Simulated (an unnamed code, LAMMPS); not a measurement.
# Site preference of a vacancy of Se in Cd23Hg13Se20S16 with crystalline order left by the classical run (72 atoms), part 2 of 2

At which site of Cd23Hg13Se20S16 with crystalline order left by the classical run (72 atoms) does a vacancy of Se cost least, and what about the site decides it?

unnamed code; Kohn-Sham DFT, PBE, PAW (set soft_2, large core), plane waves.

The cell: 23 Cd, 13 Hg, 20 Se and 16 S. The quench rate of 5 K/ps is orders of magnitude faster than experiment. The network of bonds at the start is that of the classical potential that made the cell. Sampling is at Γ alone, for a cell whose shortest periodic width is 12 Å. Spin–orbit coupling is left out.

So far. Step 2 (Single point at the start): The r.m.s. force at the start is 0.077 eV/Å. Step 3 (Relaxation): The relaxation converged after 3 steps, 0.126 eV below its start, with a largest force component of 0.037 eV/Å.

## 5. Vacancy of Se, site Se39

The site has 4 bonded neighbours (Cd4) at 2.63 Å on average, by cutoffs that count no bonds between two metal atoms or like ions. The change is made in the relaxed cell and the atoms are relaxed again.

Contents of input.yaml:

```yaml
crystal:
  lattice:
    - [12.4941, 0.0, 0.0]
    - [0.0, 12.4941, 0.0]
    - [0.0, 0.0, 12.4941]
  atoms:
    [... atom lines 1 to 35 left out ...]
    - { symbol: Hg, position: [0.9268, 0.82007, 0.03177] }
    - { symbol: Se, position: [0.80157, 0.48296, 0.86825] }
    - { symbol: Se, position: [0.79539, 0.48042, 0.53618] }
    - { symbol: Se, position: [0.06077, 0.31424, 0.70076] }
    - { symbol: Se, position: [0.55865, 0.98481, 0.36754] }
    - { symbol: Se, position: [0.3097, 0.81514, 0.53628] }
    - { symbol: Se, position: [0.30794, 0.14808, 0.53307] }
    [... atom lines 43 to 71 left out ...]
kpoints:
  mp_grid: { grid: [1, 1, 1] }
hamiltonian:
  xc: pbe
  pseudopotentials: { kind: paw, core: large }
scf:
  occupations: { method: fermi_dirac, width: 0.05 }
output:
  forces: true
  eigenvalues: true
relax:
  f_tol: 0.05
  max_steps: 90
```

Started as:

```console
$ dft run input.yaml --threads 4 --pin off --max-ram 8192MiB --backend cpu --events-out ev --progress --plain --runs-dir out
```

Numbers of over 12 decimals in the logs are rounded to 6 here.

The log of the run:

```text
[...]
Crystal: 71 atoms, lattice volume = 1950.361 Å³
Basis set: ecut = 420 eV, 38089 PW (Γ), exchange–correlation on 180×180×180 points (8 copies of the dense FFT grid, shifted against one another)
Bands: 496, of which v1, the nominal top of the filled ones, is band 413 counted from 1 (412 counted from 0)
Symmetry: 1 space group operations
[...]
k-points: 1
[...]
SCF iter   1: F=—  HF=-396427.842538 eV  |F-HF|=—  |Δ(HF+E_count)|=         —  Δρ=3.33e-2  dr2=5.59e1  ethr=3.10e-3  ⟨swp⟩=8.0  Hψ=2096  notcnv=0  defer=42
[...]
SCF iter   8: F=—  HF=-396414.768458 eV  |F-HF|=—  |Δ(HF+E_count)|=   2.83e-4  Δρ=4.68e-5  dr2=5.46e-5  ethr=4.86e-8  ⟨swp⟩=3.0  Hψ=748  notcnv=0  defer=71
SCF iter   9: F=-396414.768474 eV  HF=-396414.768472 eV  |F-HF|=2.56e-6  |Δ(HF+E_count)|=   1.39e-5  Δρ=1.43e-5  dr2=5.61e-6  ethr=6.61e-9  ⟨swp⟩=15.0  Hψ=2898  notcnv=0
SCF 1 converged in 9 iterations: F = -396414.768474 eV  dr2 = 5.61e-6
[...]
relax step   1: F+E_penalty+E_count = -396414.76847427 eV  Δ(F+E_penalty+E_count) = +0.000e0 eV  max|allowed force component| = 4.040e-1 eV/Å  Δτ_max = 0.0000 Å  (9 SCF iters, dr2 threshold 6.25e-5 eV, accepted)
[...]
relax step   2: F+E_penalty+E_count = -396414.88354417 eV  Δ(F+E_penalty+E_count) = -1.151e-1 eV  max|allowed force component| = 2.268e-1 eV/Å  Δτ_max = 0.1437 Å  (6 SCF iters, dr2 threshold 1.02e-5 eV, accepted)
[...]
relax step   3: F+E_penalty+E_count = -396414.92425968 eV  Δ(F+E_penalty+E_count) = -4.072e-2 eV  max|allowed force component| = 8.444e-2 eV/Å  Δτ_max = 0.0469 Å  (6 SCF iters, dr2 threshold 3.21e-6 eV, accepted)
relax step   4: F+E_penalty+E_count = -396414.98431969 eV  Δ(F+E_penalty+E_count) = -6.006e-2 eV  max|allowed force component| = 1.343e-1 eV/Å  Δτ_max = 0.2000 Å  (9 SCF iters, accepted)
relax step   5: F+E_penalty+E_count = -396415.03853521 eV  Δ(F+E_penalty+E_count) = -5.422e-2 eV  max|allowed force component| = 1.552e-1 eV/Å  Δτ_max = 0.1960 Å  (8 SCF iters, dr2 threshold 2.50e-6 eV, accepted)
relax step   6: F+E_penalty+E_count = -396415.07029528 eV  Δ(F+E_penalty+E_count) = -3.176e-2 eV  max|allowed force component| = 9.128e-2 eV/Å  Δτ_max = 0.1322 Å  (5 SCF iters, dr2 threshold 2.41e-5 eV, accepted)
relax step   7: F+E_penalty+E_count = -396415.08468529 eV  Δ(F+E_penalty+E_count) = -1.439e-2 eV  max|allowed force component| = 4.148e-2 eV/Å  Δτ_max = 0.0966 Å  (6 SCF iters, dr2 threshold 2.88e-6 eV, accepted)
[...]
relax step   8: F+E_penalty+E_count = -396415.08468617 eV  Δ(F+E_penalty+E_count) = -8.806e-7 eV  max|allowed force component| = 4.141e-2 eV/Å  Δτ_max = 0.0000 Å  (4 SCF iters, accepted)
SCF converged after 4 iterations
Free energy (F): -396415.084686 eV
[...]
Internal energy: -396415.084686 eV  (E = F + TS)
E sigma→0 (E₀):  -396415.084686 eV
Entropy (-TS):   -0.000000 eV (-0.000 meV/atom)
Fermi energy:    7.373946 eV
[...]
Σ components = -396415.084686   (vs F -396415.084686, Δ=0.00e0)
--- Forces (eV/Å), atoms counted from 1 ---
  atom   1  Cd    -0.00831473     0.01746998    -0.00808587
  atom   2  Cd     0.03507347     0.01125146     0.00935048
  atom   3  Cd     0.00426602    -0.03487055     0.02087096
  atom   4  Cd    -0.00477422    -0.02141158    -0.00216091
[...]
atom  71  S      0.00604029    -0.01440480     0.00533273
  max |Σ_I F_I| component: 1.32e-5 eV/Å
--- Band table (eV) ---
[...]
--- Relaxed structure (8 steps of the walk, 8 accepted, 0 SCFs on fresh bases) ---
  F+E_penalty+E_count = -396415.08468617 eV   max|allowed force component| = 4.141e-2 eV/Å
  atoms:
    - { symbol: Cd, position: [0.699704, 0.657257, 0.835073] }
    - { symbol: Cd, position: [0.669644, 0.655304, 0.537522] }
    - { symbol: Cd, position: [0.679467, 0.307090, 0.208112] }
    - { symbol: Cd, position: [0.435655, 0.471973, 0.374240] }
[...]
- { symbol: S, position: [0.804130, 0.820834, 0.866612] }
```

Wall time 2.3 min (4 threads of Intel Xeon Platinum 8375C at 2.90GHz (Ice Lake), shared host); peak memory 3.1 GiB; 8.6 min of CPU time.

The relaxation converged after 8 steps, 0.316 eV below its start, with a largest force component of 0.041 eV/Å.

The surroundings of the place of the removed atom, after relaxation: 10 atoms, nearest first, with positions taken from that point. Atoms keep their numbers of the cell before the removal, where the removed atom was number 39.

| atom | x | y | z | distance (Å) | bonds |
| --- | --- | --- | --- | --- | --- |
| Cd11 | -1.92 | 2.35 | -0.06 | 3.03 | 3 |
| Cd1 | 1.81 | 0.07 | -2.47 | 3.06 | 3 |
| Cd14 | 1.93 | 0.04 | 2.41 | 3.09 | 3 |
| Cd19 | -1.85 | -2.53 | 0.09 | 3.14 | 3 |
| Se54 | 0.12 | 3.91 | 0.05 | 3.92 | 4 |
| Se53 | -0.02 | -0.04 | 4.09 | 4.09 | 4 |
| S60 | -0.06 | 0.02 | -4.10 | 4.10 | 4 |
| Se37 | 2.98 | -2.13 | -1.90 | 4.13 | 4 |
| Se44 | 0.05 | -4.25 | 0.02 | 4.25 | 4 |
| Se56 | -3.09 | -2.08 | -2.11 | 4.29 | 4 |

The column of bonds counts only the pairs Cd-Se within 3.09 Å, Cd-S within 2.98 Å, Se-Hg within 3.12 Å, S-Hg within 3.02 Å; other neighbours, such as metal atoms beside each other in a compound, aren't counted, and periodic images can show an atom twice.

The largest move is 0.51 Å, by Cd19.

## 6. Vacancy of Se, site Se45

The site has 4 bonded neighbours (Cd2Hg2) at 2.65 Å on average. 

input.yaml, the sections that differ from step 5:

```yaml
crystal:
  lattice:
    - [12.4941, 0.0, 0.0]
    - [0.0, 12.4941, 0.0]
    - [0.0, 0.0, 12.4941]
  atoms:
    [... atom lines 1 to 41 left out ...]
    - { symbol: Se, position: [0.3097, 0.81514, 0.53628] }
    - { symbol: Se, position: [0.30794, 0.14808, 0.53307] }
    - { symbol: Se, position: [0.55288, 0.31261, 0.03759] }
    - { symbol: Se, position: [0.80287, 0.47984, 0.19924] }
    - { symbol: Se, position: [0.30104, 0.81669, 0.20088] }
    - { symbol: Se, position: [0.05335, 0.31427, 0.37066] }
    - { symbol: Se, position: [0.05781, 0.65094, 0.6985] }
    [... atom lines 49 to 71 left out ...]
# kpoints, hamiltonian, scf, output, relax: as in step 5
```

The log of the run:

```text
[...]
Crystal: 71 atoms, lattice volume = 1950.361 Å³
Basis set: ecut = 420 eV, 38089 PW (Γ), exchange–correlation on 180×180×180 points (8 copies of the dense FFT grid, shifted against one another)
Bands: 496, of which v1, the nominal top of the filled ones, is band 413 counted from 1 (412 counted from 0)
Symmetry: 1 space group operations
[...]
k-points: 1
[...]
SCF iter   1: F=—  HF=-396427.583138 eV  |F-HF|=—  |Δ(HF+E_count)|=         —  Δρ=3.30e-2  dr2=4.99e1  ethr=3.10e-3  ⟨swp⟩=7.0  Hψ=1961  notcnv=0  defer=62
[...]
SCF iter   7: F=—  HF=-396415.015981 eV  |F-HF|=—  |Δ(HF+E_count)|=   8.61e-4  Δρ=5.91e-5  dr2=8.48e-5  ethr=1.01e-7  ⟨swp⟩=3.0  Hψ=905  notcnv=0  defer=73
SCF iter   8: F=-396415.016080 eV  HF=-396415.016074 eV  |F-HF|=5.58e-6  |Δ(HF+E_count)|=   9.33e-5  Δρ=2.09e-5  dr2=8.88e-6  ethr=7.57e-9  ⟨swp⟩=18.0  Hψ=3211  notcnv=0
SCF 1 converged in 8 iterations: F = -396415.016080 eV  dr2 = 8.88e-6
[...]
relax step   1: F+E_penalty+E_count = -396415.01607999 eV  Δ(F+E_penalty+E_count) = +0.000e0 eV  max|allowed force component| = 3.739e-1 eV/Å  Δτ_max = 0.0000 Å  (8 SCF iters, dr2 threshold 6.25e-5 eV, accepted)
[...]
relax step   2: F+E_penalty+E_count = -396415.15448188 eV  Δ(F+E_penalty+E_count) = -1.384e-1 eV  max|allowed force component| = 1.653e-1 eV/Å  Δτ_max = 0.1203 Å  (6 SCF iters, dr2 threshold 8.74e-6 eV, accepted)
[...]
relax step   3: F+E_penalty+E_count = -396415.22527373 eV  Δ(F+E_penalty+E_count) = -7.079e-2 eV  max|allowed force component| = 1.582e-1 eV/Å  Δτ_max = 0.1231 Å  (8 SCF iters, accepted)
relax step   4: F+E_penalty+E_count = -396415.33232982 eV  Δ(F+E_penalty+E_count) = -1.071e-1 eV  max|allowed force component| = 1.661e-1 eV/Å  Δτ_max = 0.1929 Å  (7 SCF iters, dr2 threshold 4.89e-6 eV, accepted)
relax step   5: F+E_penalty+E_count = -396415.40639821 eV  Δ(F+E_penalty+E_count) = -7.407e-2 eV  max|allowed force component| = 8.650e-2 eV/Å  Δτ_max = 0.2000 Å  (5 SCF iters, dr2 threshold 2.53e-5 eV, accepted)
relax step   6: F+E_penalty+E_count = -396415.42839671 eV  Δ(F+E_penalty+E_count) = -2.200e-2 eV  max|allowed force component| = 1.162e-1 eV/Å  Δτ_max = 0.2000 Å  (9 SCF iters, accepted)
relax step   7: F+E_penalty+E_count = -396415.43872393 eV  Δ(F+E_penalty+E_count) = -1.033e-2 eV  max|allowed force component| = 3.782e-2 eV/Å  Δτ_max = 0.0578 Å  (6 SCF iters, dr2 threshold 3.66e-6 eV, accepted)
[...]
relax step   8: F+E_penalty+E_count = -396415.43872417 eV  Δ(F+E_penalty+E_count) = -2.387e-7 eV  max|allowed force component| = 3.774e-2 eV/Å  Δτ_max = 0.0000 Å  (3 SCF iters, accepted)
SCF converged after 3 iterations
Free energy (F): -396415.438724 eV
[...]
Internal energy: -396415.438724 eV  (E = F + TS)
E sigma→0 (E₀):  -396415.438724 eV
Entropy (-TS):   -0.000000 eV (-0.000 meV/atom)
Fermi energy:    7.395201 eV
[...]
Σ components = -396415.438724   (vs F -396415.438724, Δ=0.00e0)
--- Forces (eV/Å), atoms counted from 1 ---
  atom   1  Cd     0.00804431     0.00787229    -0.00636721
  atom   2  Cd     0.00408713    -0.00028494     0.00051950
  atom   3  Cd    -0.00953968     0.00364545     0.00052326
  atom   4  Cd     0.00520770     0.00101060     0.00481313
[...]
atom  71  S     -0.01022550    -0.01454142    -0.01010444
  max |Σ_I F_I| component: 7.79e-5 eV/Å
--- Band table (eV) ---
[...]
--- Relaxed structure (8 steps of the walk, 8 accepted, 0 SCFs on fresh bases) ---
  F+E_penalty+E_count = -396415.43872417 eV   max|allowed force component| = 3.774e-2 eV/Å
  atoms:
    - { symbol: Cd, position: [0.675905, 0.659238, 0.861061] }
    - { symbol: Cd, position: [0.672579, 0.656942, 0.542618] }
    - { symbol: Cd, position: [0.682153, 0.308179, 0.210037] }
    - { symbol: Cd, position: [0.434760, 0.472974, 0.371385] }
[...]
- { symbol: S, position: [0.799562, 0.819896, 0.856230] }
```

Elapsed: 2.4 min, on 4 threads; peak memory 3.1 GiB.

The relaxation converged after 8 steps, 0.423 eV below its start, with a largest force component of 0.038 eV/Å.

The surroundings of the place of the removed atom, after relaxation: 10 atoms, nearest first, with positions taken from that point. Atoms keep their numbers of the cell before the removal, where the removed atom was number 45.

| atom | x | y | z | distance (Å) | bonds |
| --- | --- | --- | --- | --- | --- |
| Cd20 | 1.92 | 0.11 | -2.48 | 3.13 | 3 |
| Hg34 | -1.79 | -2.62 | 0.00 | 3.17 | 3 |
| Cd17 | 1.72 | -0.08 | 2.66 | 3.17 | 3 |
| Hg36 | -1.91 | 2.54 | -0.15 | 3.18 | 3 |
| Se49 | -0.14 | -0.09 | -4.02 | 4.02 | 4 |
| Se47 | 2.97 | 2.07 | 1.97 | 4.12 | 4 |
| S65 | 0.00 | 4.13 | 0.05 | 4.13 | 4 |
| S66 | -3.04 | 2.04 | 2.05 | 4.20 | 4 |
| Se37 | -3.12 | -1.96 | -2.13 | 4.25 | 4 |
| S63 | 0.06 | -4.26 | 0.04 | 4.26 | 4 |

The column of bonds counts only the pairs Cd-Se within 3.09 Å, Cd-S within 2.98 Å, Se-Hg within 3.12 Å, S-Hg within 3.02 Å; other neighbours, such as metal atoms beside each other in a compound, aren't counted, and periodic images can show an atom twice.

The largest move is 0.54 Å, by Cd17.

## 7. The sites compared

All these cells hold the same atoms, so their energies can be compared with no chemical potential.

| site | neighbours | mean distance (Å) | atoms within 6 Å | energy over the best site (eV) | before relaxation (eV) | gain on relaxing (eV) |
| --- | --- | --- | --- | --- | --- | --- |
| Se45 | Cd2Hg2 | 2.65 | 32 | 0.00 | 0.00 | 0.42 |
| Se39 | Cd4 | 2.63 | 32 | 0.35 | 0.25 | 0.32 |

Neighbours are those of the relaxed host within 3.09 Å (Cd-Se), 3.08 Å (Se-Hg); other pairs aren't counted.

## 8. Outcome

The cheapest site is Se45 (4 neighbours, Cd2Hg2); the dearest, Se39 (4 neighbours, Cd4), costs 0.35 eV more. Relaxation gains 0.32 to 0.42 eV and leaves the best site the same.

**Limits.** Defects are neutral and interact with their images. In a disordered cell the relaxation can also rearrange atoms far from the site. Only 2 of the 20 Se sites were tried; unless symmetry makes the others alike to these, a cheaper one may exist. The pressure of 2.6 GPa means that a free cell would grow at this level.

The DFT runs together took 6.3 min of wall time.

[Logs are printed without paths, hosts, clocks, repeated set-up lines and the standing remarks that a program may print on its own settings, such as how far it seeks lower states.]

[Hosts, paths, dates, database ids (printed as entryN), source tags and the programs' standing remarks are cut or masked in the printed files.]
